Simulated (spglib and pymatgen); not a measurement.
Consider the following.

```xyz
6
Lattice="4.3220 0.0000 0.0000 -2.1610 3.7430 0.0000 0.0000 0.0000 7.1595" Properties=species:S:1:pos:R:3 pbc="T T T"
Ho     0.0000     2.4953     5.2300
Ho     0.0000     2.4953     1.8748
Ga     2.1610     1.2477     3.4209
Ga     2.1610     1.2477     0.3190
Ga     0.0000     0.0000     6.7992
Cu     0.0000     0.0000     3.8348
```

### Question
Determine the space group and list the independent atoms.

### Answer
Trigonal, point group 3m, Pearson symbol hP6; the primitive cell holds 6 atoms. Sites, in one of the equivalent choices of origin:

Space group P3m1 (No. 156); a = 4.3220 Å, b = 4.3220 Å, c = 7.1595 Å, α = 90.00°, β = 90.00°, γ = 120.00°

| atom | site | symmetry | x | y | z |
|---|---|---|---|---|---|
| Ho | 1b | 3m. | 0.3333 | 0.6667 | 0.7305 |
| Ho | 1b | 3m. | 0.3333 | 0.6667 | 0.2619 |
| Ga | 1c | 3m. | 0.6667 | 0.3333 | 0.4778 |
| Ga | 1c | 3m. | 0.6667 | 0.3333 | 0.0445 |
| Ga | 1a | 3m. | 0.0000 | 0.0000 | 0.9497 |
| Cu | 1a | 3m. | 0.0000 | 0.0000 | 0.5356 |

Coordinates from mp-1224004 of the Materials Project (computed, not measured). (spglib and pymatgen; tolerance 0.01 Å.)
